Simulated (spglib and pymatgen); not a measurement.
Space group P6₃ (No. 173); a = b = 10.4124 Å, c = 5.8375 Å, α = β = 90.00°, γ = 120.00°

```tsv
atom	site	symmetry	x	y	z
La	6c	1	0.1296	0.3729	0.2389
Ti	2a	3..	0.0000	0.0000	0.4989
Al	2b	3..	0.6667	0.3333	0.1542
S	6c	1	0.2295	0.1506	0.2504
S	6c	1	0.5144	0.1053	0.0099
S	2b	3..	0.3333	0.6667	0.0319
```

The cell is strained by +2 % along [001]; perpendicular directions and fractional coordinates are kept.

Which space group has the crystal after this change?

Hexagonal, point group 6 (order 6, from 6), Pearson symbol hP24. Sites in one of the equivalent settings:

Space group P6₃ (No. 173); a = b = 10.4124 Å, c = 5.9542 Å, α = β = 90.00°, γ = 120.00°

| atom | site | symmetry | x | y | z |
|---|---|---|---|---|---|
| La | 6c | 1 | 0.1296 | 0.3729 | 0.2389 |
| Ti | 2a | 3.. | 0.0000 | 0.0000 | 0.4989 |
| Al | 2b | 3.. | 0.6667 | 0.3333 | 0.1542 |
| S | 6c | 1 | 0.2295 | 0.1506 | 0.2504 |
| S | 6c | 1 | 0.5144 | 0.1053 | 0.0099 |
| S | 2b | 3.. | 0.3333 | 0.6667 | 0.0319 |

Coordinates from mp-1191294 of the Materials Project (computed, not measured). (spglib and pymatgen; tolerance 0.01 Å.)
